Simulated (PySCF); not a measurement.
Gas-phase reaction: CH3SH + 2 C3H4 (propyne) ⇌ CS + 6 CH2

Computed with PySCF (xtb for GFN2) and rigid-rotor harmonic-oscillator thermochemistry at 1 bar. † marks an energy on the PBE0/def2-TZVP geometry and frequencies; other levels use their own. MP2 and CCSD(T) freeze the core. Open shells (unrestricted): CH2 (multiplicity 3); the rest are closed-shell singlets. GFN2 has no spin-polarisation term. B3LYP is the form with VWN-RPA correlation. MP2 isn't extrapolated to the basis-set limit. CCSD(T) isn't extrapolated to the basis-set limit. Warning, large T1 diagnostic: CS (CCSD(T)/def2-SVP†).

```json
[
 {"level": "B3LYP/def2-TZVP†", "ΔH°(298 K), kJ": "[?]"},
 {"level": "CCSD(T)/def2-SVP†", "ΔH°(298 K), kJ": "[?]"},
 {"level": "GFN2-xTB", "ΔH°(298 K), kJ": "3259"},
 {"level": "HF/def2-TZVP†", "ΔH°(298 K), kJ": "1457"},
 {"level": "MP2/def2-TZVPP†", "ΔH°(298 K), kJ": "2290"},
 {"level": "r2SCAN/def2-TZVP†", "ΔH°(298 K), kJ": "2134"},
 {"level": "LDA/def2-TZVP†", "ΔH°(298 K), kJ": "[?]"},
 {"level": "ωB97X-V/def2-TZVP†", "ΔH°(298 K), kJ": "[?]"}
]
```

Complete the blanks.


- B3LYP/def2-TZVP†, ΔH°(298 K), kJ: 2231
- CCSD(T)/def2-SVP†, ΔH°(298 K), kJ: 2139
- LDA/def2-TZVP†, ΔH°(298 K), kJ: 2664
- ωB97X-V/def2-TZVP†, ΔH°(298 K), kJ: 2328
